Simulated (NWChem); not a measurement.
System: C₆H₁₃, doublet; SMILES CC[CH]CCC

```xyz
19

C      0.8701    -2.3901    -0.2329
C     -0.5503    -1.8933     0.0637
C     -0.6068    -0.4716     0.5095
C     -0.8277     0.6538    -0.4402
C     -0.3119     2.0080     0.0441
C      1.2028     2.0760     0.1700
H      1.3442    -1.7890    -1.0248
H      1.5090    -2.3208     0.6612
H      0.8653    -3.4407    -0.5646
H     -1.1663    -2.0201    -0.8455
H     -1.0001    -2.5475     0.8310
H     -0.5005    -0.2452     1.5771
H     -0.3680     0.4114    -1.4188
H     -1.9138     0.7447    -0.6613
H     -0.7768     2.2374     1.0195
H     -0.6608     2.7945    -0.6461
H      1.5822     1.3147     0.8700
H      1.6907     1.8979    -0.8023
H      1.5357     3.0604     0.5333
```
Atoms are numbered in this order, from 1.

All runs: NWChem. Spin-unrestricted. Structure relaxed at the PBE0/def2-SVP, spin-unrestricted level. Not confirmed as a minimum by frequencies. No stability test was run on the SCF state. Level: B3LYP/def2-SVP with SMD (1 M gas to 1 M solution), gas-phase geometry. Reactions with the solvent are ignored.

**Question.** Among these, which solvent gives the highest value of “solvation free energy (kcal/mol)”?
(A) water
(B) cyclohexane
(C) ethyl acetate
(D) n-hexane

**Answer.** A, water. Values: n-hexane -3.9; cyclohexane -3.5; ethyl acetate -3.1; water 2.6
